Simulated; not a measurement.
# Amorphous C: valence band and core levels

Wanted: XPS lines and valence band of amorphous C, from a random start taken through short hot and cool dynamics.

Method: DFT, PBE, plane-wave PAW, default files, scalar-relativistic.

**1. The structure**

The cell holds 30 atoms: 30 C. Cell: a = 6.128 Å, b = 6.128 Å, c = 6.128 Å, α = 90.0°, β = 90.0°, γ = 90.0°. How the cell was made: glass; density 2.6 g/cm³; hottest run set to 3500 K; random start, relaxed, three short dynamics runs, relaxed.

**2. Dynamics at 3500 K**

A short run with the thermostat set to 3500 K, starting from rest and too brief to equilibrate, lets the random network rearrange; the cutoff and mesh are cut down, since only a plausible structure is wanted.

The input, input.yaml:

```yaml
crystal:
  lattice:
    - [6.1281413518, 0.0, 0.0]
    - [0.0, 6.1281413518, 0.0]
    - [0.0, 0.0, 6.1281413518]
  atoms:
    - { symbol: C, position: [0.47923699, 0.94967473, 0.19925781] }
    - { symbol: C, position: [0.98625369, 0.39430194, 0.42363612] }
    - { symbol: C, position: [0.07147257, 0.74691276, 0.64950982] }
    - { symbol: C, position: [0.37635131, 0.75954253, 0.26026064] }
    - { symbol: C, position: [0.59937129, 0.31567385, 0.24937578] }
    - { symbol: C, position: [0.14969237, 0.11319909, 0.82930855] }
    - { symbol: C, position: [0.19935196, 0.52015804, 0.97535968] }
    - { symbol: C, position: [0.2841235, 0.28249185, 0.94494018] }
    - { symbol: C, position: [0.46095232, -0.07922059, 0.75864748] }
    - { symbol: C, position: [0.76562333, 0.67975456, 0.89028739] }
    - { symbol: C, position: [0.09927627, 0.55431358, 0.51848886] }
    - { symbol: C, position: [-0.01014043, 0.59543519, 0.86037278] }
    - { symbol: C, position: [0.54543308, 0.08101347, 0.90496085] }
    - { symbol: C, position: [0.40511892, 0.4713718, 0.84148956] }
    - { symbol: C, position: [0.86029478, 0.83994619, 0.53947907] }
    - { symbol: C, position: [0.23262681, -0.08225071, 0.73088131] }
    - { symbol: C, position: [0.70303225, 0.90491989, 0.25512695] }
    - { symbol: C, position: [0.75675457, 0.04593089, 0.85338012] }
    - { symbol: C, position: [0.22631642, 0.43360194, 0.36880334] }
    - { symbol: C, position: [0.81181042, 0.2584991, 0.35251798] }
    - { symbol: C, position: [0.74095484, 0.71271708, 0.3705422] }
    - { symbol: C, position: [0.23020797, 0.60155401, 0.18679954] }
    - { symbol: C, position: [0.53669829, 0.62046007, 0.37978171] }
    - { symbol: C, position: [0.70270735, 0.84947257, 0.73125908] }
    - { symbol: C, position: [0.459321, 0.41012484, 0.41929956] }
    - { symbol: C, position: [0.63633193, 0.49240656, -0.07066955] }
    - { symbol: C, position: [0.45359185, 0.17090108, 0.10174423] }
    - { symbol: C, position: [0.85081295, 0.39504604, 0.86193638] }
    - { symbol: C, position: [0.83819166, 0.03445302, 0.38037944] }
    - { symbol: C, position: [0.93173455, 0.17692526, 0.8531187] }
kpoints:
  mp_grid: { grid: [1, 1, 1] }
scf:
  occupations: { method: fermi_dirac, width: 0.1 }
  n_extra_bands: 21
hamiltonian:
  xc: pbe
  pseudopotentials: { kind: paw }
output:
  forces: true
basis:
  ecutwfc: 320
md:
  timestep: 1.5
  n_steps: 150
  ensemble: nvt_langevin
  temperature: 3500
  seed: 0
```

On the command line:

```sh
dft run input.yaml --threads 8 --pin off --max-ram 40960MiB --backend cuda --events-out ev --progress --plain --runs-dir out
```

Numbers of over 12 decimals in the logs are rounded to 6 here.

What it wrote:

```text
Warning: md: disabling space-group detection — thermal motion breaks the input geometry's symmetry, so no spatial operation reduces the k-mesh or symmetrises the density; time reversal is kept, so that k and −k are solved as one point where they differ and the mesh holds both, and exact exchange and, on two spinor components, a DFT+U term hold to it where the run has them: on two components no moment then forms, and  [...]
Warning: basis.ecutwfc = 320 eV is below the records' recommended 420 eV, and the density's cutoff is lower with it unless basis.ecutrho_ratio is high enough to keep the records' density cutoff: compare with a run at a higher cutoff
scf.n_extra_bands = 21 over 60 filled bands (N_el = 120.0): the run solves 81 bands
Engine: dft, aarch64-unknown-linux-gnu
Pseudopotentials: kind: paw
Pseudopotential: C, paw, valence charge 4, recommended cutoff 420 eV (normal), C.paw
Functional definition: PBE
  parameter kappa = 0.804
  parameter beta = 0.066725
  exchange = pbe_x(kappa = kappa, mu = beta*pi^2/3)
  correlation = pbe_c(beta = beta)
[...]
Crystal: 30 atoms, lattice volume = 230.137 Å³
Basis set: ecut = 320 eV, 2945 PW (Γ), exchange–correlation on 72×72×72 points (8 copies of the dense FFT grid, shifted against one another)
Bands: 81, of which v1, the nominal top of the filled ones, is band 60 counted from 1 (59 counted from 0)
Symmetry: 1 space group operations
k-points: 1
Non-local potential: C, projectors of the file, l = 0: 2, l = 1: 2, l = 2: 1
PAW form: soft (Blöchl's): semilocal exchange-correlation on the pseudo side does not see the compensation charge
PAW one-centre angular grid: C, 110 points (default); XC on 64 Gauss nodes
Initial density: superposition of atomic densities (neutral atoms: chi_scale 0, normalization atom), corrected by the library's trained network
Initial wavefunctions: pseudopotential atomic-orbital guess
[...]
Functional: x = pbe(κ = 0.804, μ = 0.219515), c = pbe(β = 0.066725)
SCF iter   1: F=—  HF=-7491.949395 eV  |F-HF|=—  |Δ(HF+E_count)|=         —  Δρ=2.37e-2  dr2=1.38e0  ethr=1.77e-3  ⟨swp⟩=7.0  Hψ=382  notcnv=0  defer=2
preconditioner: auto → LDOS  [insulator: Δε(μ)=0.411 eV  Ē_g=13.555 eV  σ=0.100 eV  W_gap=0.77  n_scr=56 (ndim 8)  ℏωp=26.8 eV  f_vac=0.025  D(μ)=4.04/eV (n_scr^D=26)  ε∞_Penn≈4.9  β→1.0]
SCF iter   2: F=—  HF=-7491.829239 eV  |F-HF|=—  |Δ(HF+E_count)|=   1.20e-1  Δρ=1.17e-2  dr2=4.67e-1  ethr=1.15e-3  ⟨swp⟩=2.0  Hψ=143  notcnv=0  defer=10
[...]
SCF iter  13: F=-7491.735426 eV  HF=-7491.735426 eV  |F-HF|=1.83e-8  |Δ(HF+E_count)|=   1.03e-8  Δρ=2.96e-6  dr2=2.79e-8  ethr=2.50e-11  ⟨swp⟩=3.0  Hψ=285  notcnv=0
SCF 1 converged in 13 iterations: F = -7491.735426 eV  dr2 = 2.79e-8
  greatest PAW one-centre occupation: 0.710 electrons in one spin orbital (limit 2), on the C atom at site 17 (counted from 0), in its partial waves of l = 0
md step     0: t =     0.00 fs  T =     0.0 K  F+E_penalty+E_count = -7491.73542551 eV  E_kin = 0.000000 eV  (13 SCF iters)
[...]
preconditioner: auto → LDOS  [insulator: Δε(μ)=0.256 eV  Ē_g=13.566 eV  σ=0.100 eV  W_gap=0.56  n_scr=56 (ndim 8)  ℏωp=26.8 eV  f_vac=0.030  D(μ)=6.82/eV (n_scr^D=56)  ε∞_Penn≈4.9  β→1.0]
[...]
SCF 2 converged in 9 iterations: F = -7491.733783 eV  dr2 = 2.36e-8
  greatest PAW one-centre occupation: 0.711 electrons in one spin orbital (limit 2), on the C atom at site 17 (counted from 0), in its partial waves of l = 0
md step     1: t =     1.50 fs  T =   108.1 K  F+E_penalty+E_count = -7491.73378297 eV  E_kin = 0.419274 eV  (9 SCF iters)
[...]
SCF 3 converged in 11 iterations: F = -7491.679152 eV  dr2 = 1.32e-8
[...]
md step     2: t =     3.00 fs  T =   219.0 K  F+E_penalty+E_count = -7491.67915213 eV  E_kin = 0.849211 eV  (11 SCF iters)
[... from here on, the SCF cycles and remarks between the steps are left out ...]
md step     3: t =     4.50 fs  T =   280.8 K  F+E_penalty+E_count = -7491.52442125 eV  E_kin = 1.088778 eV  (11 SCF iters)
md step     6: t =     9.00 fs  T =   488.6 K  F+E_penalty+E_count = -7491.03299620 eV  E_kin = 1.894535 eV  (12 SCF iters)
md step     9: t =    13.50 fs  T =   739.1 K  F+E_penalty+E_count = -7490.87698131 eV  E_kin = 2.866091 eV  (11 SCF iters)
md step    12: t =    18.00 fs  T =  1062.6 K  F+E_penalty+E_count = -7490.64728098 eV  E_kin = 4.120610 eV  (11 SCF iters)
md step    15: t =    22.50 fs  T =  1156.6 K  F+E_penalty+E_count = -7489.42934096 eV  E_kin = 4.484906 eV  (9 SCF iters)
md step    18: t =    27.00 fs  T =  1004.6 K  F+E_penalty+E_count = -7487.74544600 eV  E_kin = 3.895585 eV  (8 SCF iters)
md step    21: t =    31.50 fs  T =  1076.6 K  F+E_penalty+E_count = -7487.58597014 eV  E_kin = 4.174898 eV  (8 SCF iters)
md step    22: t =    33.00 fs  T =  1139.5 K  F+E_penalty+E_count = -7487.75712859 eV  E_kin = 4.418910 eV  (8 SCF iters)
md step    23: t =    34.50 fs  T =  1072.3 K  F+E_penalty+E_count = -7487.95051843 eV  E_kin = 4.158202 eV  (8 SCF iters)
md step    24: t =    36.00 fs  T =  1082.5 K  F+E_penalty+E_count = -7488.14215525 eV  E_kin = 4.197525 eV  (8 SCF iters)
md step    25: t =    37.50 fs  T =  1131.8 K  F+E_penalty+E_count = -7488.30549923 eV  E_kin = 4.389009 eV  (9 SCF iters)
md step    26: t =    39.00 fs  T =  1247.7 K  F+E_penalty+E_count = -7488.32697595 eV  E_kin = 4.838446 eV  (9 SCF iters)
md step    27: t =    40.50 fs  T =  1309.4 K  F+E_penalty+E_count = -7488.23611639 eV  E_kin = 5.077629 eV  (10 SCF iters)
md step    28: t =    42.00 fs  T =  1326.1 K  F+E_penalty+E_count = -7488.15262968 eV  E_kin = 5.142348 eV  (11 SCF iters)
md step    29: t =    43.50 fs  T =  1376.1 K  F+E_penalty+E_count = -7488.04440964 eV  E_kin = 5.336350 eV  (10 SCF iters)
md step    30: t =    45.00 fs  T =  1355.8 K  F+E_penalty+E_count = -7487.93864081 eV  E_kin = 5.257611 eV  (12 SCF iters)
md step    31: t =    46.50 fs  T =  1467.5 K  F+E_penalty+E_count = -7487.72661180 eV  E_kin = 5.690830 eV  (11 SCF iters)
md step    32: t =    48.00 fs  T =  1348.9 K  F+E_penalty+E_count = -7487.43664893 eV  E_kin = 5.230660 eV  (11 SCF iters)
md step    33: t =    49.50 fs  T =  1408.6 K  F+E_penalty+E_count = -7487.31051955 eV  E_kin = 5.462342 eV  (11 SCF iters)
md step    34: t =    51.00 fs  T =  1409.7 K  F+E_penalty+E_count = -7487.37282709 eV  E_kin = 5.466535 eV  (12 SCF iters)
md step    35: t =    52.50 fs  T =  1510.1 K  F+E_penalty+E_count = -7487.53289418 eV  E_kin = 5.855946 eV  (10 SCF iters)
md step    36: t =    54.00 fs  T =  1481.9 K  F+E_penalty+E_count = -7487.64988805 eV  E_kin = 5.746523 eV  (11 SCF iters)
md step    37: t =    55.50 fs  T =  1515.5 K  F+E_penalty+E_count = -7487.60765972 eV  E_kin = 5.876847 eV  (10 SCF iters)
md step    38: t =    57.00 fs  T =  1657.7 K  F+E_penalty+E_count = -7487.46277947 eV  E_kin = 6.428420 eV  (10 SCF iters)
md step    39: t =    58.50 fs  T =  1633.6 K  F+E_penalty+E_count = -7487.36888242 eV  E_kin = 6.334667 eV  (9 SCF iters)
md step    40: t =    60.00 fs  T =  1775.8 K  F+E_penalty+E_count = -7487.30236115 eV  E_kin = 6.886378 eV  (10 SCF iters)
md step    41: t =    61.50 fs  T =  1895.2 K  F+E_penalty+E_count = -7487.20200898 eV  E_kin = 7.349305 eV  (8 SCF iters)
md step    42: t =    63.00 fs  T =  1962.9 K  F+E_penalty+E_count = -7487.05077653 eV  E_kin = 7.611653 eV  (8 SCF iters)
md step    43: t =    64.50 fs  T =  1967.7 K  F+E_penalty+E_count = -7486.87498768 eV  E_kin = 7.630421 eV  (8 SCF iters)
md step    44: t =    66.00 fs  T =  2106.0 K  F+E_penalty+E_count = -7486.78959455 eV  E_kin = 8.166761 eV  (8 SCF iters)
md step    45: t =    67.50 fs  T =  2160.9 K  F+E_penalty+E_count = -7486.85130828 eV  E_kin = 8.379730 eV  (8 SCF iters)
[...]
SCF iter   1: F=—  HF=-7486.896190 eV  |F-HF|=—  |Δ(HF+E_count)|=         —  Δρ=2.48e-3  dr2=1.08e-2  ethr=1.21e-4  ⟨swp⟩=3.0  Hψ=196  notcnv=0  defer=9
[...]
SCF iter   8: F=-7486.892276 eV  HF=-7486.892276 eV  |F-HF|=3.35e-10  |Δ(HF+E_count)|=   1.26e-8  Δρ=1.33e-6  dr2=5.64e-9  ethr=2.50e-11  ⟨swp⟩=4.0  Hψ=246  notcnv=0
SCF 47 converged in 8 iterations: F = -7486.892276 eV  dr2 = 5.64e-9
[...]
md step    46: t =    69.00 fs  T =  2250.4 K  F+E_penalty+E_count = -7486.89227638 eV  E_kin = 8.726602 eV  (8 SCF iters)
[...]
SCF iter   1: F=—  HF=-7486.579134 eV  |F-HF|=—  |Δ(HF+E_count)|=         —  Δρ=2.55e-3  dr2=1.20e-2  ethr=9.00e-5  ⟨swp⟩=4.0  Hψ=239  notcnv=0  defer=9
[...]
```

It took 18 s on 1 × NVIDIA GB200 with 8 threads of Arm Neoverse V2, shared host; peak memory 0.98 GiB; 33 s of CPU time.

Rows from the run:

| time (fs) | T (K) | potential (meV/atom) |
| --- | --- | --- |
| 0.0 | 0 | 0.0 |
| 15.0 | 913 | 30.0 |
| 30.0 | 1131 | 139.3 |
| 45.0 | 1356 | 126.6 |
| 60.0 | 1776 | 147.8 |
| 75.0 | 2096 | 217.3 |
| 90.0 | 2375 | 231.1 |
| 105.0 | 2668 | 225.1 |
| 120.0 | 2565 | 294.2 |
| 135.0 | 3012 | 243.0 |
| 150.0 | 3219 | 221.6 |
| 165.0 | 3216 | 224.3 |
| 180.0 | 3025 | 325.3 |
| 195.0 | 2532 | 419.0 |
| 210.0 | 3330 | 334.7 |
| 225.0 | 3237 | 296.2 |

Mean square displacement at the end: C 0.45 Å².

Positions (Å) and forces (eV/Å) at 225.0 fs:

```xyz
30
Lattice="6.128 0.000 0.000 0.000 6.128 0.000 0.000 0.000 6.128" Properties=species:S:1:pos:R:3:forces:R:3 pbc="T T T"
C     3.365    6.634    0.840   -3.640   -2.050   -3.308
C     5.893    3.536    1.825    2.414    7.140   -0.604
C     1.470    5.508    2.193   -3.490   -0.922    4.030
C     2.566    5.397    1.245   -1.146    6.858   -2.190
C     3.971    2.613    1.595   -1.399   -3.077   -2.221
C     1.718    0.877    4.600   -1.987   -0.185   -1.971
C     2.165    3.441    4.865   -1.757   -0.678    1.038
C     2.803    1.819    5.105   -2.884    3.175   -1.069
C     3.591   -0.198    3.952   -2.037    0.112   -3.900
C     5.746    4.400    4.451   -2.058    1.075    1.163
C     1.029    4.033    1.945   -1.814   -3.394    1.662
C     0.681    3.365    4.299    2.654    3.563    2.008
C     3.977   -0.066    5.337    0.287    0.183   -2.136
C     3.311    2.926    4.177    1.188    0.713    0.838
C     5.987    6.000    2.226    0.270    0.747   -0.351
C     2.100   -0.035    3.511    2.879    0.468    2.056
C     4.718    6.480    0.688    1.602   -2.627    3.377
C     5.391   -0.149    4.859    5.961   -0.359   -0.432
C     2.049    3.237    1.255    0.401   -3.888    4.485
C     5.342    2.399    1.628   -1.141   -0.486   -0.034
C     4.950    5.090    1.462    1.833   -0.336    0.506
C     2.574    4.222    0.500    1.467    0.202   -7.299
C     3.580    4.893    2.051    4.123   -6.315    1.692
C     5.122    5.883    3.385   -2.382   -0.471    5.224
C     3.144    3.391    2.371    1.301    2.601    0.948
C     4.687    3.258   -1.598    2.582    0.399    0.747
C     2.990    1.904    0.806   -1.256    1.837   -1.603
C     5.844    2.378    4.648   -0.406    0.286   -1.014
C     5.694    1.083    1.541   -0.871   -1.213   -3.040
C     6.399    1.097    4.733   -0.697   -3.357    1.397
```

From the last frames. The pair distribution g(r), C–C by r; read off at these points:

r (Å), pair distribution g(r), C–C and a bar:
```
     0.03       0.00 
     0.13       0.00 
     0.24       0.00 
     0.35       0.00 
     0.51       0.00 
     0.62       0.00 
     0.72       0.00 
     0.83       0.00 
     0.94       0.00 
     1.05       0.00 
     1.15       0.00 
     1.26       0.30 ###
     1.42       3.52 ##############################
     1.53       2.44 #####################
     1.64       0.50 ####
     1.74       0.69 ######
     1.85       0.30 ###
     1.96       0.50 ####
     2.06       0.38 ###
     2.23       0.63 #####
     2.33       0.75 ######
     2.39       1.28 ###########
     2.44       1.24 ###########
     2.55       0.97 ########
     2.65       1.19 ##########
     2.71       1.36 ############
     2.76       0.85 #######
     2.87       1.00 #########
     3.03       0.70 ######
     3.14       1.03 #########
     3.19       1.23 ##########
     3.24       0.99 ########
     3.35       0.75 ######
     3.46       1.03 #########
     3.57       1.15 ##########
     3.67       1.24 ###########
     3.78       1.19 ##########
     3.89       1.30 ###########
     3.94       1.13 ##########
     4.05       1.26 ###########
     4.16       1.04 #########
     4.26       0.88 #######
```

Beyond half the shortest lattice vector, 3.1 Å, g(r) counts periodic images.

Numbers from this step:

```yaml
free_energy: -7482.8480 eV
energy_at_zero_smearing: -7482.7474 eV
smearing_term_ts: 0.2011 eV
fermi_energy: 9.188 eV
gap_by_band_count: 0.2839 eV
symmetry_operations: 1
```

(Part 1 of 6 ends here.)

[Logs are printed without paths, hosts, clocks, repeated set-up lines and the standing remarks that a program may print on its own settings, such as how far it seeks lower states.]

[Hosts, paths, dates, database ids (printed as entryN), source tags and the programs' standing remarks are cut or masked in the printed files.]

[Maps of the electrostatic potential energy from the program leave out the sawtooth potential of an applied field or a dipole correction, so their vacuum need not be flat; work functions include it.]
